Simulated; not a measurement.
Defect: Fe-vacancy pair (Fe on one host Mo site, one Mo site vacant) in bcc Mo, neutral cell. These are PBE, PAW (plane waves to 420 eV) values and carry that method's errors.

The input:

Input for a build of the program from before 0.2:
```yaml
crystal:
  lattice:
    - [9.48245338, 0.0, 0.0]
    - [0.0, 9.48245338, 0.0]
    - [0.0, 0.0, 6.32163558]
  atoms:
    - { symbol: Fe, position: [0.0007884, 0.0000723, 0.0076416], spin: 3.0 }
    - { symbol: Mo, position: [0.0035611, 0.0006249, 0.496255] }
    - { symbol: Mo, position: [0.0090903, 0.3275954, 0.001609] }
    - { symbol: Mo, position: [-0.0030159, 0.3260291, 0.4970189] }
    - { symbol: Mo, position: [-0.0012229, 0.6696692, -0.0003895] }
    - { symbol: Mo, position: [-0.0014087, 0.6664527, 0.5019177] }
    - { symbol: Mo, position: [0.3248344, 0.0080031, 0.0061573] }
    - { symbol: Mo, position: [0.3350594, -0.0001954, 0.4995829] }
    - { symbol: Mo, position: [0.3336476, 0.3300495, 0.0013099] }
    - { symbol: Mo, position: [0.3246794, 0.3270746, 0.4987424] }
    - { symbol: Mo, position: [0.33199, 0.6669678, 0.0000008] }
    - { symbol: Mo, position: [0.3320789, 0.666603, 0.5022469] }
    - { symbol: Mo, position: [0.6695325, -0.0005139, 0.0013282] }
    - { symbol: Mo, position: [0.6669802, -0.0007007, 0.5035146] }
    - { symbol: Mo, position: [0.6670679, 0.3328923, 0.0011017] }
    - { symbol: Mo, position: [0.6662363, 0.3327222, 0.5035039] }
    - { symbol: Mo, position: [0.6660614, 0.6670641, 0.0011307] }
    - { symbol: Mo, position: [0.6660389, 0.6666862, 0.501829] }
    - { symbol: Mo, position: [0.1647831, 0.164783, 0.7554045] }
    - { symbol: Mo, position: [0.1654172, 0.5000658, 0.2505087] }
    - { symbol: Mo, position: [0.1657462, 0.4969597, 0.7510747] }
    - { symbol: Mo, position: [0.1642963, 0.8348989, 0.2492869] }
    - { symbol: Mo, position: [0.1647494, 0.8364955, 0.7522719] }
    - { symbol: Mo, position: [0.5004315, 0.165794, 0.2519837] }
    - { symbol: Mo, position: [0.4970233, 0.1663517, 0.7524918] }
    - { symbol: Mo, position: [0.4980578, 0.4986047, 0.2520889] }
    - { symbol: Mo, position: [0.4975008, 0.4981561, 0.7516755] }
    - { symbol: Mo, position: [0.4978919, 0.8338207, 0.2513401] }
    - { symbol: Mo, position: [0.4971584, 0.8353145, 0.7517189] }
    - { symbol: Mo, position: [0.8349333, 0.1647837, 0.2506667] }
    - { symbol: Mo, position: [0.8364803, 0.164969, 0.7532361] }
    - { symbol: Mo, position: [0.8333322, 0.4987044, 0.2511465] }
    - { symbol: Mo, position: [0.8345883, 0.4974337, 0.7512617] }
    - { symbol: Mo, position: [0.8343669, 0.8348488, 0.2502784] }
    - { symbol: Mo, position: [0.8357124, 0.836054, 0.7527031] }
  symmetry: { detect: false }
basis:
  ecutwfc: 420
  ecutrho_ratio: 4
  xc_grid: 2
kpoints:
  mp_grid: { grid: [2, 2, 3], shift: [0.5, 0.5, 0.5] }
hamiltonian:
  xc: pbe
  dispersion: none
  pseudopotentials: { kind: paw }
magnetization:
  spin_polarized: true
scf:
  occupations: { method: fermi_dirac, width: 0.1 }
  n_bands: 286
  lower_state_search: "off"
relax:
  f_tol: 0.025
  max_steps: 70
  adjacent_minimum: "off"
  escape_saddle: false
output:
  forces: true
```

Output (shortened: later set-up and iteration lines, positions, band rows cut):

```
WARN scf.n_bands = 286 hosts the net moment |M| = 3.0000 μB (N_el = 492) but caps the reachable moment at 2·n_bands − N_el = 80.0000 μB, below the 297 bands …
Relaxation: its limit of steps is 70 (relax.max_steps)
WARN dft: RAYON_NUM_THREADS=8 ignored (pool sized by the plan → 8); use --threads N
Pseudopotentials: kind: paw
Pseudopotential: Fe, paw, valence charge 16
Pseudopotential: Mo, paw, valence charge 14
Functional definition: PBE
Crystal: 35 atoms, lattice volume = 568.422 Å³
Basis set: ecut = 420 eV, 11149 PW (Γ), exchange–correlation on 128×128×90 points (8 copies of the dense FFT grid, shifted against one another)
Bands: 286, of which v1, the nominal top of the filled ones, is band 246 counted from 1 (245 counted from 0)
Symmetry: 1 space group operations
k-points: 6 of 12 (time reversal used)
Initial density: superposition of atomic densities (chi_scale 0.1, normalization cell)
Starting moments: Σ|m| = 3 μB on 1 of 35 sites
Initial wavefunctions: pseudopotential atomic-orbital guess
Eigensolver: davidson
Functional: x = pbe(κ = 0.804, μ = 0.2195149727645171), c = pbe(β = 0.06672455060314922)
SCF iter   1: F=—  HF=-173005.721305 eV  |F-HF|=—  |Δ(HF+E_count)|=         —  Δρ=8.36e-2 (↑5.29e-2 ↓8.36e-2)  dr2=1.21e2  dr2_m=4.45e0  M=1.175 μB ∫|m|=1.523 μB  β_m=0.30  ethr=3.10e-3  ⟨swp⟩=4.0  Hψ=10660  notcnv=0
all-band conjugate gradients solve this SCF's bands
preconditioner: auto → Kerker (q_TF=auto, 2.663 Å⁻¹)
spin=Collinear: Kerker preconditioning applied to the charge; magnetization (m = ρ↑ − ρ↓) channel mixes plain (no charge-response kernel on spin).
SCF iter   2: F=—  HF=-172997.493939 eV  |F-HF|=—  |Δ(HF+E_count)|=    8.23e0  Δρ=1.00e-1 (↑1.00e-1 ↓5.68e-2)  dr2=1.56e2  dr2_m=3.16e0  M=1.160 μB ∫|m|=2.419 μB  β_m=0.30  ethr=3.10e-3  ⟨swp⟩=3.8  Hψ=7798  notcnv=0
SCF iter   3: F=—  HF=-172991.907339 eV  |F-HF|=—  |Δ(HF+E_count)|=    5.59e0  Δρ=8.66e-2 (↑3.51e-2 ↓8.66e-2)  dr2=1.00e2  dr2_m=5.48e0  M=0.833 μB ∫|m|=1.127 μB  β_m=0.30  ethr=3.10e-3  ⟨swp⟩=7.0  Hψ=15552  notcnv=0
SCF iter   4: F=—  HF=-172981.800530 eV  |F-HF|=—  |Δ(HF+E_count)|=    1.01e1  Δρ=1.03e-2 (↑9.11e-3 ↓1.03e-2)  dr2=1.73e0  dr2_m=3.47e-2  M=2.639 μB ∫|m|=3.613 μB  β_m=0.30  ethr=3.10e-3  ⟨swp⟩=6.3  Hψ=7326  notcnv=0  defer=9
SCF iter   5: F=—  HF=-172981.911413 eV  |F-HF|=—  |Δ(HF+E_count)|=   1.11e-1  Δρ=9.11e-3 (↑4.74e-3 ↓9.11e-3)  dr2=1.03e0  dr2_m=6.59e-2  M=2.460 μB ∫|m|=3.371 μB  β_m=0.30  ethr=3.51e-4  ⟨swp⟩=2.5  Hψ=6035  notcnv=0  defer=1
SCF iter   6: F=—  HF=-172981.938461 eV  |F-HF|=—  |Δ(HF+E_count)|=   2.70e-2  Δρ=2.68e-3 (↑2.68e-3 ↓2.33e-3)  dr2=8.09e-2  dr2_m=1.51e-2  M=2.585 μB ∫|m|=3.635 μB  β_m=0.30  ethr=2.10e-4  ⟨swp⟩=2.8  Hψ=4056  notcnv=0  defer=3
SCF iter   7: F=—  HF=-172981.949163 eV  |F-HF|=—  |Δ(HF+E_count)|=   1.07e-2  Δρ=2.56e-3 (↑1.40e-3 ↓2.56e-3)  dr2=3.16e-2  dr2_m=1.79e-2  M=2.533 μB ∫|m|=3.619 μB  β_m=0.30  ethr=1.65e-5  ⟨swp⟩=2.7  Hψ=6412  notcnv=0
Mixer restart at iter 7: flushing history
spin-set hold released at iteration 7 (the charge has settled, or the pull on large starting moments outlasts its swing)
SCF iter   8: F=—  HF=-172981.959646 eV  |F-HF|=—  |Δ(HF+E_count)|=   1.05e-2  Δρ=1.94e-3 (↑1.94e-3 ↓1.27e-3)  dr2=3.36e-2  dr2_m=7.57e-3  M=2.548 μB ∫|m|=3.697 μB  β_m=0.38  ethr=6.41e-6  ⟨swp⟩=2.2  Hψ=6355  notcnv=0
SCF iter   9: F=—  HF=-172981.971825 eV  |F-HF|=—  |Δ(HF+E_count)|=   1.22e-2  Δρ=4.42e-3 (↑9.51e-4 ↓4.42e-3)  dr2=1.93e-1  dr2_m=2.16e-2  M=2.472 μB ∫|m|=3.619 μB  β_m=0.05  ethr=6.41e-6  ⟨swp⟩=3.2  Hψ=6894  notcnv=0  defer=2  recentre
SCF iter  10: F=—  HF=-172981.963028 eV  |F-HF|=—  |Δ(HF+E_count)|=   8.80e-3  Δρ=1.32e-3 (↑1.32e-3 ↓1.25e-3)  dr2=5.94e-3  dr2_m=7.84e-3  M=2.524 μB ∫|m|=3.689 μB  β_m=0.17  ethr=6.41e-6  ⟨swp⟩=2.6  Hψ=6769  notcnv=0
SCF iter  11: F=—  HF=-172981.973627 eV  |F-HF|=—  |Δ(HF+E_count)|=   1.06e-2  Δρ=6.57e-4 (↑5.72e-4 ↓6.57e-4)  dr2=2.19e-3  dr2_m=1.82e-3  M=2.487 μB ∫|m|=3.745 μB  β_m=0.28  ethr=1.21e-6  ⟨swp⟩=2.6  Hψ=6758  notcnv=0
SCF iter  12: F=—  HF=-172981.975310 eV  |F-HF|=—  |Δ(HF+E_count)|=   1.68e-3  Δρ=1.94e-4 (↑1.48e-4 ↓1.94e-4)  dr2=2.93e-4  dr2_m=1.29e-4  M=2.458 μB ∫|m|=3.794 μB  β_m=0.44  ethr=4.44e-7  ⟨swp⟩=2.8  Hψ=6841  notcnv=0
SCF iter  13: F=—  HF=-172981.975402 eV  |F-HF|=—  |Δ(HF+E_count)|=   9.26e-5  Δρ=1.05e-4 (↑5.64e-5 ↓1.05e-4)  dr2=1.23e-4  dr2_m=1.59e-5  M=2.456 μB ∫|m|=3.795 μB  β_m=0.70  ethr=5.96e-8  ⟨swp⟩=2.1  Hψ=5703  notcnv=0
SCF iter  14: F=—  HF=-172981.975438 eV  |F-HF|=—  |Δ(HF+E_count)|=   3.60e-5  Δρ=5.09e-5 (↑3.91e-5 ↓5.09e-5)  dr2=6.14e-5  dr2_m=2.71e-6  M=2.456 μB ∫|m|=3.795 μB  β_m=0.79  ethr=2.50e-8  ⟨swp⟩=2.0  Hψ=6187  notcnv=0
SCF iter  15: F=—  HF=-172981.975442 eV  |F-HF|=—  |Δ(HF+E_count)|=   3.95e-6  Δρ=2.25e-5 (↑1.45e-5 ↓2.25e-5)  dr2=1.74e-5  dr2_m=1.68e-7  M=2.457 μB ∫|m|=3.797 μB  β_m=0.76  ethr=1.25e-8  ⟨swp⟩=2.0  Hψ=4528  notcnv=0
SCF iter  16: F=-172981.975432 eV  HF=-172981.975442 eV  |F-HF|=1.03e-5  |Δ(HF+E_count)|=   1.07e-7  Δρ=2.41e-5 (↑1.00e-5 ↓2.41e-5)  dr2=1.19e-5  dr2_m=4.07e-7  M=2.457 μB ∫|m|=3.799 μB  ethr=3.18e-9  ⟨swp⟩=3.5  Hψ=8698  notcnv=0
SCF 1 converged in 16 iterations: F = -172981.975432 eV  dr2 = 1.19e-5
relax step   1: F+E_penalty+E_count = -172981.97543195 eV  Δ(F+E_penalty+E_count) = +0.000e0 eV  max|allowed force component| = 7.623e-1 eV/Å  Δτ_max = 0.0000 Å  (16 SCF iters, dr2 threshold 1.56e-5 eV, accepted)
density extrapolation: transplant  |δρ|_rms = 3.534e-2 e/Å³  SAD shift = 8.909e-2 e/Å³
Starting moments: Σ|m| = 3 μB on 1 of 35 sites; this step starts from the density that it was given
spin=Collinear: Kerker preconditioning applied to the charge; magnetization (m = ρ↑ − ρ↓) channel mixes plain (no charge-response kernel on spin).
SCF 2 converged in 11 iterations: F = -172981.793209 eV  dr2 = 1.93e-5
relax step   2: F+E_penalty+E_count = -172981.79320936 eV  Δ(F+E_penalty+E_count) = +1.822e-1 eV  max|allowed force component| = 9.385e-1 eV/Å  Δτ_max = 0.1950 Å  (11 SCF iters, dr2 threshold 3.63e-5 eV, rejected (line search))
density extrapolation: transplant  |δρ|_rms = 3.505e-2 e/Å³  SAD shift = 6.356e-2 e/Å³
spin=Collinear: Kerker preconditioning applied to the charge; magnetization (m = ρ↑ − ρ↓) channel mixes plain (no charge-response kernel on spin).
SCF 3 converged in 15 iterations: F = -172982.120893 eV  dr2 = 8.03e-8
relax step   3: F+E_penalty+E_count = -172982.12089260 eV  Δ(F+E_penalty+E_count) = -1.455e-1 eV  max|allowed force component| = 3.079e-1 eV/Å  Δτ_max = 0.0975 Å  (15 SCF iters, accepted)
density extrapolation: transplant  |δρ|_rms = 3.532e-2 e/Å³  SAD shift = 5.283e-2 e/Å³
spin=Collinear: Kerker preconditioning applied to the charge; magnetization (m = ρ↑ − ρ↓) channel mixes plain (no charge-response kernel on spin).
SCF 4 converged in 10 iterations: F = -172982.133824 eV  dr2 = 5.04e-7
relax step   4: F+E_penalty+E_count = -172982.13382384 eV  Δ(F+E_penalty+E_count) = -1.293e-2 eV  max|allowed force component| = 1.072e-1 eV/Å  Δτ_max = 0.0688 Å  (10 SCF iters, dr2 threshold 5.93e-6 eV, accepted)
density extrapolation: transplant  |δρ|_rms = 3.520e-2 e/Å³  SAD shift = 4.231e-3 e/Å³
spin=Collinear: Kerker preconditioning applied to the charge; magnetization (m = ρ↑ − ρ↓) channel mixes plain (no charge-response kernel on spin).
SCF 5 converged in 7 iterations: F = -172982.135856 eV  dr2 = 7.83e-7
relax step   5: F+E_penalty+E_count = -172982.13585629 eV  Δ(F+E_penalty+E_count) = -2.032e-3 eV  max|allowed force component| = 1.458e-2 eV/Å  Δτ_max = 0.0116 Å  (7 SCF iters, dr2 threshold 1.39e-6 eV, accepted)
spin=Collinear: Kerker preconditioning applied to the charge; magnetization (m = ρ↑ − ρ↓) channel mixes plain (no charge-response kernel on spin).
SCF 6 converged in 4 iterations: F = -172982.135857 eV  dr2 = 5.47e-8
relax step   6: F+E_penalty+E_count = -172982.13585684 eV  Δ(F+E_penalty+E_count) = -5.565e-7 eV  max|allowed force component| = 1.451e-2 eV/Å  Δτ_max = 0.0000 Å  (4 SCF iters, accepted)
SCF converged after 4 iterations
Stability not checked (too_few_readings)
Magnetization: 2.5110 μB (247.2555 up, 244.7445 down)
Absolute magnetization: 3.9046 μB (∫|ρ↑−ρ↓|, with the PAW one-centre terms)
Spin contamination: 1.1162 ħ² per cell (⟨S²⟩ above its minimum at these occupations)
Per-site moments (μB) at R_I (Å): [(2.4278422304639102, 1.1191022783285414), (0.031425442294569346, 1.1181164080947972), (0.02393875156732797, 1.1129108566145183), (0.005859946673189251, 1.1199163230015758), (0.03385049608953659, 1.1237379365362126), (-0.0016016668937220238, 1.1274621391868804), (0.023942091086197378, 1.1130573236727268), (0.0058790636574935, 1.1199161799993893), (0.023229544783191974, 1.121593984614148), (0.03546012069815203, 1.1199199646197107), (0.019629473333500954, 1.1276497968552037), (0.05292034372070804, 1.1265712975193094), (0.0338613520259432, 1.12377957869142), (-0.0015983037138375047, 1.1274256436066834), (0.01961417831705758, 1.1277401746223095), (0.052941550977396036, 1.1267185296081679), (0.03109476190309266, 1.1265972586101929), (0.07766951984016182, 1.128534170997033), (-0.01512645995261528, 1.1194736559243195), (-0.020996451033215978, 1.1199199646197107), (-0.017722614417091078, 1.1285535392759436), (-0.016599225857726097, 1.1130573236727268), (0.0012722947109225465, 1.1218906502433676), (-0.02100688011075259, 1.119986633805676), (-0.01772372403703917, 1.1285705864203008), (-0.03585007483941147, 1.1265972586101929), (-0.031196438790220486, 1.1279097594727483), (-0.018956116962853077, 1.1270049304924366), (-0.0268338783380306, 1.1265712975193094), (-0.016682630418994093, 1.1129108566145183), (0.001250629054643727, 1.1219504649947596), (-0.018960821034229636, 1.127080066727957), (-0.02686436573524086, 1.1267185296081679), (-0.004506052572405903, 1.120280991787391), (-0.03179055995377087, 1.1254855342764227)]
Free energy (F): -172982.135857 eV
Harris-Foulkes:  -172982.135857 eV  (|F-HF|=2.00e-8)
Internal energy: -172981.278126 eV  (E = F + TS)
E sigma→0 (E₀):  -172981.706991 eV
Entropy (-TS):   -0.857731 eV (-24.507 meV/atom)
Fermi energy:    19.925019 eV
--- Per-component energies (eV) ---
  E_band       = -2584.812287
  E_kinetic    = 15310.600286
  E_local      = -31199.384457  (includes V_loc(G=0)·N_el)
  E_nonlocal   = 5073.541235
  E_hartree    = 10672.149708
  E_xc         = -6344.936199
  E_vxc        = -7922.481923  (∫ρ·V_xc dr)
  E_paw        = -110207.783196  (= ΣΔE_a)
  E_vpaw       = -5191.391459  (= ΣTr[D̂ρ^β])
  E_aug_tail   = 0.002282  (compensation charges beyond the density's cutoff)
  E_ewald      = -56285.467786
  E_smearing   = -0.857731  (= −TS)
  E_closure    = 0.000000  (closes the sum)
  Σ components = -172982.135857   (vs F -172982.135857, Δ=0.00e0)
  [band-id]    e_kinetic+e_local+e_nonlocal+2·e_hartree+e_vxc+e_vpaw+e_augmentation_tail = -2584.814620   (vs E_band -2584.812287, Δ=-2.33e-3)
--- Forces (eV/Å), atoms counted from 1 ---
  atom   1  Fe    -0.00050976    -0.00217133     0.00221252
  atom   2  Mo    -0.00165285    -0.00199363     0.01450952
  atom   3  Mo     0.00178453     0.00182465    -0.00364616
  atom   4  Mo     0.00335940    -0.00135101     0.00130474
  atom   5  Mo    -0.00054557    -0.00135713    -0.00247603
  atom   6  Mo    -0.00658163     0.00048205     0.00316954
  atom   7  Mo     0.00213211     0.00011339    -0.00220438
  atom   8  Mo    -0.00122301     0.00151577     0.00004842
  atom   9  Mo     0.00051237     0.00119151    -0.00415387
  atom  10  Mo    -0.00031640    -0.00034866    -0.00393009
  atom  11  Mo    -0.00253887    -0.00091874    -0.00074077
  atom  12  Mo    -0.00516329    -0.00047935    -0.00161343
  atom  13  Mo    -0.00097809    -0.00291802    -0.00031897
  atom  14  Mo    -0.00022589    -0.00755820     0.00208977
  atom  15  Mo    -0.00035641     0.00071391    -0.00157084
  atom  16  Mo     0.00050427    -0.00372172    -0.00003014
  atom  17  Mo    -0.00232467    -0.00257619    -0.00426529
  atom  18  Mo    -0.00245775    -0.00365778     0.00296312
  atom  19  Mo    -0.00016697    -0.00103311    -0.00229444
  atom  20  Mo    -0.00162595    -0.00095919    -0.00342962
  atom  21  Mo     0.00279979     0.00539906     0.00265404
  atom  22  Mo     0.00238407    -0.00239869    -0.00364845
  atom  23  Mo    -0.00524846     0.00453505     0.00024252
  atom  24  Mo    -0.00239028    -0.00365466    -0.00213161
  atom  25  Mo     0.00290486     0.00199992     0.00137043
  atom  26  Mo     0.00252714     0.00270481     0.00020926
  atom  27  Mo     0.00235696     0.00142446     0.00423217
  atom  28  Mo     0.00416226     0.01003537    -0.00023592
  atom  29  Mo     0.00145371    -0.00070417     0.00001329
  atom  30  Mo    -0.00462421     0.00323049    -0.00003573
  atom  31  Mo     0.00574716    -0.00564222     0.00044932
  atom  32  Mo     0.00711103     0.00660323     0.00033541
  atom  33  Mo    -0.00295304    -0.00029989    -0.00066870
  atom  34  Mo    -0.00486902    -0.00412359     0.00306135
  atom  35  Mo     0.00696495     0.00607640    -0.00151015
  max |Σ_I F_I| component: 4.75e-5 eV/Å
--- Band table ---
  band table: none
--- Relaxed structure (6 steps of the walk, 5 accepted, 0 SCFs on fresh bases) ---
  F+E_penalty+E_count = -172982.13585684 eV   max|allowed force component| = 1.451e-2 eV/Å
```
